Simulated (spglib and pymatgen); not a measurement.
```yaml
crystal:
  lattice:
    - [-2.04372, 2.04372, 5.06339]
    - [2.04372, -2.04372, 5.06339]
    - [2.04372, 2.04372, -5.06339]
  atoms:
    - { symbol: Eu, position: [0.00000, 0.00000, 0.00000] }
    - { symbol: Ni, position: [0.75000, 0.25000, 0.50000] }
    - { symbol: Ni, position: [0.25000, 0.75000, 0.50000] }
    - { symbol: As, position: [0.63540, 0.63540, 0.00000] }
    - { symbol: As, position: [0.36460, 0.36460, 0.00000] }
```

Give the reciprocal lattice vectors (with 2π) and the volume of the Brillouin zone.

rows in 1/Å:
```
0.0000  1.5372  0.6205
1.5372  0.0000  0.6205
1.5372  1.5372  0.0000
```

Zone volume 2.932 Å⁻³.

How many irreducible k-points remain of a Γ-centred 16×16×16 mesh, with time reversal?

349 of 4096.

Which high-symmetry points and path would a band plot use?

One answer among several that fit: the path of Hinuma et al. (seekpath, lattice type tI2): Γ–X, X–P, P–N, N–Γ, Γ–M, M–S, S_0–Γ, X–R, G–M.

| point | k1 | k2 | k3 |
|---|---|---|---|
| Γ | 0.0000 | 0.0000 | 0.0000 |
| X | 0.0000 | 0.0000 | 0.5000 |
| P | 0.2500 | 0.2500 | 0.2500 |
| N | 0.0000 | 0.5000 | 0.0000 |
| M | 0.5000 | 0.5000 | -0.5000 |
| S | 0.2907 | 0.7093 | -0.2907 |
| S_0 | -0.2907 | 0.2907 | 0.2907 |
| R | -0.0815 | 0.0815 | 0.5000 |
| G | 0.5000 | 0.5000 | -0.0815 |

Structure: Materials Project mp-6992, relaxed with DFT. Worked out with spglib and pymatgen to 0.01 Å.
